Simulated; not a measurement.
Molecule: SiBr$_{3}$ (charge 0, doublet). It need not be the lowest isomer of its formula. 
Geometry from a B3LYP-D3(BJ)/def2-TZVP optimisation:
```xyz
4

Si     0.0168    -0.0327     0.6426
Br     2.0884    -0.2923    -0.1553
Br    -0.7880     1.9619     0.0345
Br    -1.3071    -1.6565    -0.1362
```
Charge 0, spin multiplicity 2.

Basis-set convergence of Hartree-Fock and CCSD correlation energies (hartree) with the program. Cores are frozen in the correlated levels unless marked. UHF or UKS for open shells. Spin-orbit coupling is left out. Frozen are the shells of the preceding noble gas and the d and f shells that filled before the atom's block. No relativistic terms.

```
basis        functions        E(HF)  E(corr, CCSD)
-----------  ---------  -----------  -------------
def2-SVPD          147  -8005.26291       -0.48422
def2-TZVPPD        219  -8006.30748       -0.61725
def2-QZVPPD        370  -8006.46286       -0.67425
```

Extrapolating the two largest sets (X = 3 and 4) as X^-3: E(corr) = (64·(-0.67425) - 27·(-0.61725))/37 = -0.7158 Eh, an estimate of the basis-set limit. The largest set recovers 94.2 % of it, the smallest 67.6 %.
